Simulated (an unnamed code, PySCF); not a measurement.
Gas-phase reaction in SMILES: CCCF + 2 C (CH4) → 2 CC (C2H6) [ethane] + CF (CH3F) [fluoromethane]
Geometries: B3LYP-D3(BJ)/def2-TZVP minima from the unnamed code, one conformer each, not searched for the lowest. Frequencies are from the unnamed code or PySCF.
Geometry of the first species:
```xyz
11

C      1.5972     0.1985     0.1045
C      0.4634    -0.7788    -0.1922
C     -0.8764    -0.3178     0.3362
F     -1.2573     0.8787    -0.2853
H      1.3939     1.1739    -0.3382
H      1.7230     0.3383     1.1809
H      2.5435    -0.1649    -0.2985
H      0.3757    -0.9435    -1.2696
H      0.6749    -1.7544     0.2580
H     -0.8372    -0.1203     1.4111
H     -1.6624    -1.0486     0.1336
```
Charge 0, spin multiplicity 1.

Quantity: bond separation energy (enthalpy at 298 K, with B3LYP-D3(BJ) rigid-rotor harmonic-oscillator terms), in eV. Correlated levels leave the core frozen unless marked. No spin-orbit coupling. Non-relativistic. CBS marks a two-point X^-3 extrapolation of the correlation energy; Hartree-Fock from the larger set. The bracket is a focal-point correction in the basis named.

| level | program | bond separation energy (eV) |
|---|---|---|
| HF-D3(BJ)/def2-TZVPD | PySCF + dftd3 | 0.35 |
| PBE/def2-TZVPD | unnamed code | 0.35 |
| PBE-D4/def2-TZVPD | unnamed code + dftd4 | 0.37 |
| PBE0/def2-QZVPP | unnamed code | 0.35 |
| HSE06-D3(BJ)/def2-TZVPD | unnamed code + dftd3 | [?] |
| SCS-MP2/cc-pwCVTZ | unnamed code | 0.38 |
| RI-MP2/CBS(cc-pVTZ,cc-pVQZ)+[CCSD(T)-MP2]/cc-pVTZ | unnamed code | [?] |

Task: Complete the blanks.

Result: 
- HSE06-D3(BJ)/def2-TZVPD, bond separation energy (eV): 0.36
- RI-MP2/CBS(cc-pVTZ,cc-pVQZ)+[CCSD(T)-MP2]/cc-pVTZ, bond separation energy (eV): 0.39
